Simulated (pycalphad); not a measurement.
Computed with pycalphad from the COST 507 light-alloy database (1999), at 1 atm. These are 1990s assessments: newer ones move some temperatures and phases. Phase fractions are per mole of atoms.

### Question
Give the equilibrium state of Al-15.9Sn (at.%) at 277 °C.

### Answer
```
T = 550.00 K, P = 101325 Pa, N = 1 mol of atoms
G = -19885 J/mol, H = 7936 J/mol, S = 50.58 J/(mol K)  (SER reference)
chemical potentials (J/mol): Al -17722, Sn -31327
phase             fraction      x(Al)      x(Sn)
FCC_A1              0.8354     0.9999   9.61e-05
LIQUID              0.1646     0.0348     0.9652
```

### Question
Give the equilibrium state of Al-15.9Sn (at.%) at 127 °C.

### Answer
```
T = 400.00 K, P = 101325 Pa, N = 1 mol of atoms
G = -13173 J/mol, H = 2609 J/mol, S = 39.45 J/(mol K)  (SER reference)
chemical potentials (J/mol): Al -11710, Sn -20911
phase             fraction      x(Al)      x(Sn)
FCC_A1              0.8407     1.0000   1.76e-06
BCT_A5              0.1593     0.0022     0.9978
```

FCC_A1 is fcc; BCT_A5 is bct (Sn).
